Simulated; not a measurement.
Species: C₄H₆, charge 0, multiplicity 1. 
Geometry from a B3LYP-D3(BJ)/def2-TZVP optimisation:
```xyz
10

C      1.6187     0.0115    -0.0579
C      0.1521     0.0824     0.0417
C     -0.9339     0.6623     0.4214
C     -1.1205    -0.6336    -0.3228
H      1.9890    -0.9037     0.4120
H      1.9284    -0.0233    -1.1059
H      2.0955     0.8683     0.4200
H     -1.4320     1.4777     0.9142
H     -1.4080    -1.5341     0.2209
H     -1.4709    -0.6200    -1.3553
```
Charge 0, spin multiplicity 1.

Basis-set convergence of Hartree-Fock and CCSD(T) correlation energies (hartree) with the program. Valence correlation only, unless marked. No spin-orbit coupling. Non-relativistic.

| basis | functions | E(HF) | E(corr, CCSD(T)) | rough core time |
|---|---|---|---|---|
| aug-cc-pVDZ | 146 | -154.88476 | -0.62469 | 27 s |
| aug-cc-pVTZ | 322 | ? | ? | 6 min |

Problem. Fill in the missing entries.

Solution. 
- aug-cc-pVTZ, E(HF): -154.92411
- aug-cc-pVTZ, E(corr, CCSD(T)): -0.73184
